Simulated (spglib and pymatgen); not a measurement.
Nd3MnGaS7 structure problem

The cell below is in an arbitrary setting: basis, origin, orientation and order of atoms are not standard.

```
CELL_PARAMETERS angstrom
     10.08140     0.00000    -6.06297
      0.00000     0.00000    -6.06297
     -5.04070     8.73075     0.00000
ATOMIC_POSITIONS crystal
  Ga 0.36354 0.91256 0.06872
  Ga 0.03021 0.74590 0.40205
  Mn 0.69688 0.22630 0.73539
  Mn 0.69688 0.72630 0.73539
  Nd 0.32224 0.87628 0.50095
  Nd 0.07152 0.62700 0.96983
  Nd 0.55668 0.14184 0.36075
  Nd 0.93132 0.26720 0.59519
  Nd 0.83708 0.36144 0.11003
  Nd 0.46244 0.23608 0.87559
  S  0.11674 0.81373 0.25169
  S  0.18058 0.74989 0.63895
  S  0.93493 0.22660 0.88317
  S  0.54910 0.61243 0.82566
  S  0.79332 0.13715 0.31553
  S  0.03021 0.37502 0.40205
  S  0.21318 0.21729 0.83183
  S  0.45883 0.20270 0.58761
  S  0.60044 0.83003 0.15525
  S  0.60661 0.55492 0.49734
  S  0.84466 0.81687 0.64512
  S  0.78715 0.87438 0.97344
  S  0.27702 0.15345 0.21909
  S  0.36354 0.54168 0.06872
```

Task: Determine the space group and list the independent atoms.

Result: Hexagonal, point group 6, Pearson symbol hP24; the primitive cell holds 24 atoms. Sites, in one of the equivalent choices of origin:

Space group P6₃ (No. 173); a = b = 10.081 Å, c = 6.063 Å, α = β = 90.00°, γ = 120.00°

```json
[
 {"atom": "Nd", "site": "6c", "symmetry": "1", "x": "0.3746", "y": "0.2344", "z": "0.2485"},
 {"atom": "Mn", "site": "2a", "symmetry": "3..", "x": "0.0000", "y": "0.0000", "z": "0.0238"},
 {"atom": "Ga", "site": "2b", "symmetry": "3..", "x": "0.3333", "y": "0.6667", "z": "0.1709"},
 {"atom": "S", "site": "6c", "symmetry": "1", "x": "0.0903", "y": "0.2380", "z": "0.2855"},
 {"atom": "S", "site": "6c", "symmetry": "1", "x": "0.0964", "y": "0.5801", "z": "0.0165"},
 {"atom": "S", "site": "2b", "symmetry": "3..", "x": "0.6667", "y": "0.3333", "z": "0.0418"}
]
```

Coordinates from mp-1190807 of the Materials Project (computed, not measured). (spglib and pymatgen; tolerance 0.01 Å.)
